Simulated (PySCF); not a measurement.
Gas-phase reaction: 2 H₂BNH₂ + 2 SN → 2 BH₃ + H₂S₂ + 2 N₂

Computed with PySCF (xtb for GFN2) and rigid-rotor harmonic-oscillator thermochemistry at 1 bar. † marks an energy on the PBE0/def2-TZVP geometry and frequencies; other levels use their own. Open shells (unrestricted): SN (multiplicity 2); the rest are closed-shell singlets. GFN2 has no spin-polarisation term. Spin-orbit splitting is ignored; it lowers the true energy and changes the entropy of SN. H₂BNH₂: computed as isolated molecules; such fragments, hydroxides, amides, oligomers or adducts are transient or little studied in the gas.

| level | ΔH°(298 K), kJ |
|---|---|
| BLYP/def2-TZVP† | -135 |
| GFN2-xTB | 93 |
| M06-2X/def2-TZVP† | -192 |
| PBE/def2-SVP | (withheld) |
| PBE0/def2-QZVP† | -129 |
| PBE0/def2-TZVP | (withheld) |
| r2SCAN/def2-TZVP† | (withheld) |
| ωB97M-V/def2-TZVP† | (withheld) |

Task: What belongs in the gaps?

Result: 
- PBE/def2-SVP, ΔH°(298 K), kJ: -110
- PBE0/def2-TZVP, ΔH°(298 K), kJ: -140
- r2SCAN/def2-TZVP†, ΔH°(298 K), kJ: -123
- ωB97M-V/def2-TZVP†, ΔH°(298 K), kJ: -182
